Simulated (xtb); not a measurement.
C3H12BN, charge -1, doublet, at the geometry of the source list (a state made from the parent by changing its charge; the spin is typed, not shown lowest). Base run: GFN1-xTB run with xtb.

The xtb input:
```
$ xtb mol.xyz --gfn 1 --chrg -1 --uhf 1 --json

# file mol.xyz
17

B      0.73750000     1.03520000     0.98470000
H      1.90450000     0.92400000     0.77220000
H      0.32390000     2.11630000     0.70250000
H      0.44290000     0.70950000     2.09220000
C      0.28370000     0.31700000    -1.41040000
N     -0.02000000    -0.02810000    -0.02680000
C     -1.46080000     0.04080000     0.18640000
C      0.44840000    -1.38070000     0.25100000
H     -0.19710000    -0.37960000    -2.10670000
H      1.36090000     0.29130000    -1.56150000
H     -0.06310000     1.32760000    -1.61550000
H     -1.68590000    -0.21350000     1.22000000
H     -1.99290000    -0.64740000    -0.48030000
H     -1.80510000     1.05680000     0.00480000
H     -0.04610000    -2.11190000    -0.39860000
H      1.52390000    -1.43000000     0.09490000
H      0.24530000    -1.62730000     1.29110000
```

Each row names what was changed in the base input (with any setting that the change needs).

| change | ΔE vs base (mEh) | G_solv (kcal/mol) | SCF cycles |
|---|---|---|---|
| base | 0.000 | - | 20 |
| alpb = ether | -59.562 | -37.49 | 17 |
| etemp = 1000 | -4.202 | - | 12 |
| acc = 30 | 0.000 | - | 15 |
| acc = 1000 | 0.008 | - | 13 |
| gbsa = methanol | -84.221 | -53.16 | 15 |
| etemp = 5000 | -30.010 | - | 10 |
| acc = 0.1 | 0.000 | - | 20 |

ALPB and GBSA are two models with their own fitted parameters for each solvent, which aren't always the measured dielectric constant.
